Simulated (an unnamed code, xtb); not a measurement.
One start relaxed at several levels (xtb for GFN2-xTB, else the unnamed code in def2-TZVP; the unnamed code runs unrestricted): Al(Me)2(OH2), start shape: pyramidal, angles summing to 284°.

```xyz
12

Al     0.3123     0.8829     0.7004
C      1.4499    -0.7243     0.1452
H      2.3252    -0.8837     0.7893
H      1.8541    -0.5460    -0.8589
H      0.9258    -1.6872     0.0902
C     -1.4099    -0.2104     0.9331
H     -1.5507    -1.0248     0.2089
H     -2.3160     0.4086     0.8851
H     -1.4327    -0.6856     1.9188
O     -0.1208     1.4579    -1.2481
H      0.1240     2.2807    -1.6830
H     -0.1610     0.7321    -1.8808
```
Charge 0, spin multiplicity 2.

Bonds are judged by distance (1.2 times the sum of covalent radii, 1.32 for bridging hydrogen, 1.5 where pieces are held stiffly; atoms across a flat four-ring of two O, N, S or halogen bridges, and doubly bridged s-block atoms, are not joined).

The multiplicity alone is fixed; the levels may sit in different spatial states.

```tsv
level	first stationary point	lowering from it (kcal/mol)	final structure	point group	Al–C bonds (Å)	Al–O bonds (Å)	C–H bonds (Å)	lowest mode (cm⁻¹)	rough cost (core-s, shared machine)
GFN2-xTB	minimum	0.0	same bonds, pyramidal, angles summing to 297°	C1	2.045 to 2.048	2.086	1.094 to 1.099	85	-
PBE	minimum	0.0	same bonds, pyramidal, angles summing to 317°	C1	1.987 to 1.994	2.116	1.100 to 1.105	81	500
PBE0	minimum	0.0	same bonds, pyramidal, angles summing to 315°	C1	1.976 to 1.983	2.079	1.094 to 1.098	73	900
```

GFN2-xTB: This xTB method has no spin polarisation; the multiplicity only sets the occupations.
PBE, PBE0: At the end point <S²> = 0.75.
